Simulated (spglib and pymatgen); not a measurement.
Space group I4/mmm (No. 139); a = b = 4.4793 Å, c = 10.3941 Å, α = β = γ = 90.00°

| atom | site | symmetry | x | y | z |
|---|---|---|---|---|---|
| Eu | 2a | 4/mmm | 0.0000 | 0.0000 | 0.0000 |
| Ge | 4e | 4mm | 0.0000 | 0.0000 | 0.3816 |
| Au | 4d | -4m2 | 0.0000 | 0.5000 | 0.2500 |

Problem. List the strongest reflections for Cu Kα radiation (λ = 1.54184 Å).

Solution. Simulated powder pattern, Cu Kα, λ = 1.54184 Å (kinematic, ideal powder, no thermal factors, no anomalous dispersion; the 30 strongest lines at most, above 1 %, up to 2θ = 90°):

```
2θ (°)  I/Imax (%)    hkl
------  ----------  -----
17.06           20  (002)
21.60          1.5  (101)
28.17          2.0  (110)
32.68           20  (103)
33.12          100  (112)
34.52           11  (004)
40.27           46  (200)
44.03          7.9  (202)
45.13           21  (114)
48.26          8.6  (105)
52.79           10  (213)
52.85          1.7  (006)
54.06           13  (204)
58.26           16  (220)
60.96           15  (116)
61.18          3.1  (222)
64.61          7.0  (215)
68.42          2.3  (303)
68.47          3.2  (206)
68.68           25  (312)
69.51          6.3  (224)
72.79          4.0  (008)
76.61          9.0  (314)
78.94          2.0  (305)
82.48          2.8  (323)
82.53          2.0  (226)
86.62           10  (208)
87.01          5.2  (400)
89.34           11  (316)
89.54          1.2  (402)
```

The structure is the DFT-relaxed one (GGA, GGA+U or r2SCAN) of Materials Project entry mp-1068398. Worked out with spglib and pymatgen to 0.01 Å.
